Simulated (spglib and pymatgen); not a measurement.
## PdSeO$_{4}$: one structure

The cell below is in an arbitrary setting: basis, origin, orientation and order of atoms are not standard.

```xyz
12
Lattice="4.0294 2.8255 0.0000 -0.8018 0.0000 7.9666 3.2276 -2.8255 7.9666" Properties=species:S:1:pos:R:3 pbc="T T T"
O      1.2429    -0.0361     6.9337
O      2.7210    -0.8674     4.5421
O      4.8714     0.1065    10.9170
O      1.4401    -0.0361     1.6583
O      2.3201    -1.8878     8.5254
O      3.9914     1.9581     4.0499
O      3.5905     0.9378     8.0332
O      5.0686     0.1065     5.6416
Pd     3.1557     0.0352     6.2877
Pd     6.7843     0.0352    10.2710
Se     0.9406    -0.9831     8.2793
Se     5.3709     1.0534     4.2960
```

Question: Reduce this cell to its standard setting and name the space group.

Answer: Monoclinic, point group 2/m, Pearson symbol mS24; the primitive cell holds 12 atoms. Sites, in one of the equivalent choices of origin:

Space group C2/c (No. 15); a = 8.0589 Å, b = 5.6510 Å, c = 8.0069 Å, α = γ = 90.00°, β = 95.75°

| atom | site | symmetry | x | y | z |
|---|---|---|---|---|---|
| Pd | 4c | -1 | 0.2500 | 0.2500 | 0.0000 |
| Se | 4e | 2 | 0.0000 | 0.0698 | 0.2500 |
| O | 8f | 1 | 0.3257 | 0.4097 | 0.2191 |
| O | 8f | 1 | 0.0207 | 0.2374 | 0.0811 |

Coordinates from mp-561490 of the Materials Project (computed, not measured). (spglib and pymatgen; tolerance 0.01 Å.)
